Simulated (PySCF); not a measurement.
Computed properties of C₂H₃BF₂O, SMILES F[C@H]1B(OC1)F

C2H3BF2O, SMILES FB1OC[C@H]1F. Geometry: B3LYP-D3(BJ)/def2-SVP. The structure was generated by enumeration; whether it is a known compound was not checked. Other conformers were not sampled. All values are computed for the isolated molecule unless a solvent is named; none is compared with measurement here.

**Structure.** All 21 harmonic modes at B3LYP-D3(BJ)/def2-SVP (PySCF) are real, so it is a minimum. With heavy atoms numbered as in [F:1][B:2]1[O:3][CH2:4][C@H:5]1[F:6], the shortest bond between them is F1–B2 at 1.314 Å and the longest B2–C5 at 1.600 Å.

**Vibrations.** The strongest infrared lines (harmonic, unscaled, degenerate partners summed) lie at 1552 cm⁻¹ (368 km/mol, B 63 %, H 13 %, F 11 %), 958 cm⁻¹ (72 km/mol, C 48 %, O 37 %, H 13 %), 1142 cm⁻¹ (69 km/mol, C 36 %, H 32 %, F 19 %). The softest mode is at 145 cm⁻¹ and the zero-point energy is 36.9 kcal/mol.

**Electronic structure.** HF/def2-TZVP (PySCF) places the frontier levels at -12.73 and 3.20 eV, a gap of 15.93 eV, and gives a dipole moment of 2.36 D and a mean polarisability of 34.5 bohr³. PBE/def2-TZVP (PySCF) at the same geometry gives -7.17 and -1.32 eV, so its gap is 10.08 eV narrower. An orbital gap is neither the optical nor the fundamental gap.

**Excitations.** TDA-CAM-B3LYP/def2-SVPD (PySCF) has S1 at 7.03 eV (176 nm, f = 0.011, weak); the most intense of the 10 singlets computed lies at 9.25 eV (f = 0.04). T1 (TDA) is at 6.20 eV, 0.83 eV under S1. TDA-PBE/def2-SVPD (PySCF) puts S1 at 6.21 eV. No vertical singlet excitation falls in the visible range (under 3.1 eV).

**NMR.** GIAO shifts at HF/pcSseg-1 (PySCF) (non-relativistic, atoms alike by connectivity averaged): ¹³C from 68.5 to 78.6 ppm against TMS; ¹H from 4.7 to 5.1 ppm against TMS; ¹⁹F from -217.6 to -61.5 ppm against CFCl3; ¹¹B at 16.9 ppm against BF3.
